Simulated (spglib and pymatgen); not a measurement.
LuCo4B in Cmmm

```cif
data_B4Co16Lu4
_chemical_formula_sum 'Lu4 Co16 B4'
_space_group_name_H-M_alt 'Cmmm'
_space_group_IT_number 65
_space_group_name_Hall '-C 2 2'
_cell_length_a 5.02148
_cell_length_b 8.46932
_cell_length_c 6.72286
_cell_angle_alpha 90.000
_cell_angle_beta 90.000
_cell_angle_gamma 90.000
loop_
_atom_site_label
_atom_site_type_symbol
_atom_site_symmetry_multiplicity
_atom_site_Wyckoff_symbol
_atom_site_fract_x
_atom_site_fract_y
_atom_site_fract_z
_atom_site_occupancy
Lu1 Lu 2 d 0.50000 0.50000 0.50000 1
Lu2 Lu 2 a 0.00000 0.00000 0.00000 1
Co1 Co 4 j 0.50000 0.17087 0.50000 1
Co2 Co 8 m 0.25000 0.25000 0.21249 1
Co3 Co 4 l 0.00000 0.50000 0.21826 1
B1 B 4 i 0.00000 0.33200 0.00000 1
```

Question: Decompose the zone-centre vibrations into irreducible representations and say which are IR or Raman active.

Answer: Point group mmm, 12 atoms in the primitive cell, 36 modes. Γ = 4Ag + 3B1g + 3B2g + 5B3g + Au + 6B1u + 7B2u + 7B3u. Acoustic: B1u + B2u + B3u. IR active: 5B1u + 6B2u + 6B3u. Raman active: 4Ag + 3B1g + 3B2g + 5B3g. Silent: Au. (Labels as in phonopy's character tables, standard setting.)

Structure: Materials Project mp-1210782, relaxed with DFT. Analysis: spglib and pymatgen, 0.01 Å.
